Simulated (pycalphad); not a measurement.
Effect of Mg content in Al-Mg

Computed with pycalphad from the COST 507 light-alloy database (1999), at 1 atm. The database dates from 1999; later assessments differ in places, in temperatures and in the compounds included. Phase fractions are per mole of atoms.

| alloy | liquidus (°C) | first solid | solidus (°C) | phases at 347 °C |
|---|---|---|---|---|
| Al-3.67Mg (at.%) | 644 | fcc | 607 | fcc 1.00 |
| Al-11.02Mg (at.%) | 609 | fcc | 508 | fcc 0.96, ALMG_BETA 0.04 |
| Al-14.7Mg (at.%) | 590 | fcc | 468 | fcc 0.84, ALMG_BETA 0.16 |
| Al-29.4Mg (at.%) | 500 | fcc | 450 | ALMG_BETA 0.67, fcc 0.33 |
| Al-44.1Mg (at.%) | 453 | ALMG_GAMMA | 449 | ALMG_EPS 0.91, ALMG_GAMMA 0.09 |
| Al-58.8Mg (at.%) | 461 | ALMG_GAMMA | 446 | ALMG_GAMMA 1.00 |

Database names, with the compositions (at.%) that they take in these runs: ALMG_BETA: Al 61 Mg 39; ALMG_GAMMA: Mg 49-59 Al 41-51; ALMG_EPS: Al 57 Mg 43.
